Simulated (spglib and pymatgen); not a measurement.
Space group P2₁/m (No. 11); a = 7.937 Å, b = 4.205 Å, c = 13.497 Å, α = 90.00°, β = 90.31°, γ = 90.00°

```csv
atom,site,symmetry,x,y,z
Pr,2e,m,0.0794,0.2500,0.8403
Pr,2e,m,0.5762,0.2500,0.3410
Br,2e,m,0.3351,0.7500,0.2732
Br,2e,m,0.1473,0.2500,0.0698
Br,2e,m,0.3097,0.2500,0.5114
Br,2e,m,0.0464,0.7500,0.6801
Br,2e,m,0.6508,0.2500,0.1206
```

Problem. What layers does a cut along (010) meet, and what is the surface unit cell?

Solution. Surface mesh 7.937 Å × 13.497 Å, angle 90.3°, area 107.12 Å². The stacking repeats (up to a lateral shift) every 4.205 Å. Layers (atoms within 0.1 Å grouped), per mesh:

```csv
layer,height (Å),atoms,gap to next (Å)
1,0.00,Br5 Pr2,2.10
2,2.10,Br5 Pr2,2.10
```

The structure is the DFT-relaxed one (GGA, GGA+U or r2SCAN) of Materials Project entry mp-23169. (spglib and pymatgen; tolerance 0.01 Å.)
